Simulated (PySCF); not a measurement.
Gas-phase reaction: AlCl₂ + HO₂ + AlHCl₂ ⇌ 2 AlCl₂OH

Energies from PySCF (xtb for GFN2), thermal terms from the rigid-rotor harmonic-oscillator model, ideal gas at 1 bar. † marks an energy on the PBE0/def2-TZVP geometry and frequencies; other levels use their own. MP2 and CCSD(T) freeze the core. 6-31G* has spherical d functions here. Open shells (unrestricted): AlCl₂ (multiplicity 2), HO₂ (multiplicity 2); the rest are closed-shell singlets. GFN2 has no spin-polarisation term. B3LYP is the form with VWN-RPA correlation. AlHCl₂, AlCl₂OH: computed as isolated molecules; such fragments, hydroxides, amides, oligomers or adducts are transient or little studied in the gas. MP2 isn't extrapolated to the basis-set limit. CCSD(T) isn't extrapolated to the basis-set limit. Warning, point group unlike the PBE0 one: AlCl₂OH (GFN2-xTB).

| level | ΔH°(298 K), kJ |
|---|---|
| B3LYP/6-31G* | … |
| CCSD(T)/def2-TZVPP† | -865 |
| GFN2-xTB | -908 |
| HF/6-31G* | -723 |
| HF/def2-TZVP† | … |
| M06-2X/def2-TZVP† | -864 |
| MP2/def2-TZVPP† | … |
| PBE/def2-SVP | -767 |
| PBE/def2-TZVP† | -786 |
| PBE0/def2-SVP† | … |

Task: What belongs in the gaps?

Result: 
- B3LYP/6-31G*, ΔH°(298 K), kJ: -764
- HF/def2-TZVP†, ΔH°(298 K), kJ: -767
- MP2/def2-TZVPP†, ΔH°(298 K), kJ: -922
- PBE0/def2-SVP†, ΔH°(298 K), kJ: -793
